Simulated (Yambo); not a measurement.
Yambo run on RbCl (space group P4/mmm, No. 123) under biaxial strain of -2 % along x and y, z relaxed. The wavefunctions come from this Quantum ESPRESSO step (PBEsol, PseudoDojo standard norm-conserving files, scalar-relativistic):

```
&CONTROL
  calculation = 'nscf'
  pseudo_dir = './pseudo'
  outdir = './out'
/
&SYSTEM
  ibrav = 0
  nat = 2
  ntyp = 2
  ecutwfc = 58.0
  ecutrho = 232.0
  occupations = 'fixed'
  force_symmorphic = .true.
  nbnd = 136
/
&ELECTRONS
  conv_thr = 2e-09
  diago_full_acc = .true.
  diago_thr_init = 1e-08
/
ATOMIC_SPECIES
Cl 35.4500 Cl.upf
Rb 85.4678 Rb.upf
CELL_PARAMETERS angstrom
  3.808356696000   0.000000000000   0.000000000000
  0.000000000000   3.808356696000   0.000000000000
  0.000000000000   0.000000000000   3.917561625000
ATOMIC_POSITIONS crystal
Cl   0.500000000000   0.500000000000   0.500000000000
Rb   0.000000000000   0.000000000000   0.000000000000
K_POINTS automatic
4 4 4 0 0 0
```

Yambo input:

```
rim_cut
gw0
dyson
el_el_corr
HF_and_locXC
ppa
em1d
RandQpts= 1000000
RandGvec= 1 Ry
EXXRLvcs= 58 Ry
VXCRLvcs= 232 Ry
Chimod= "HARTREE"
% BndsRnXp
 1 | 135 |
%
NGsBlkXp= 10 Ry
% LongDrXp
 1.0 | 1.0 | 1.0 |
%
PPAPntXp= 27.2114 eV
% GbndRnge
 1 | 135 |
%
GTermKind= "BG"
DysSolver= "n"
ExtendOut
% QPkrange
 1 | 1 | 8 | 9 |
 9 | 9 | 8 | 9 |
 18 | 18 | 8 | 9 |
%
```

k points by index: 1 = Γ, 9 = R, 18 = A.

Resulting energies as the program prints them:

```
#    K-point    Band    Eo [eV]    E [eV]    E-Eo [eV]    Vxc [eV]    Vnlxc [eV]    Sc|Eo [eV]    Sc|E [eV]    dSc/dw|Eo [eV]    Re(Z)    Im(Z)
#
    1    8    -0.082707    -2.148139    -2.065432    -14.20143    -18.69461    1.947512    2.427749    -6.326448    0.811360    -0.001653
    1    9    5.036827    5.871072    0.834245    -8.455640    -4.099900    -3.392869    -3.521495    -4.195108    0.866425    -0.859017E-3
    9    8    0.000000    -2.063255    -2.063255    -14.23791    -18.73203    1.950613    2.430865    -6.333376    0.811193    -0.001546
    9    9    6.044869    7.066185    1.021316    -8.241520    -3.763763    -3.304067    -3.456441    -4.059449    0.870183    -0.823155E-3
    18    8    -1.432781    -3.446010    -2.013229    -12.68148    -17.44502    2.135424    2.750307    -8.212032    0.766383    -0.037064
    18    9    9.651738    10.69870    1.046961    -9.109447    -4.265113    -3.614743    -3.797373    -4.188963    0.850289    -0.117750
```
(The two width columns are left out.) Convergence of these settings isn't established.

This is not the ordinary phase of the substance.
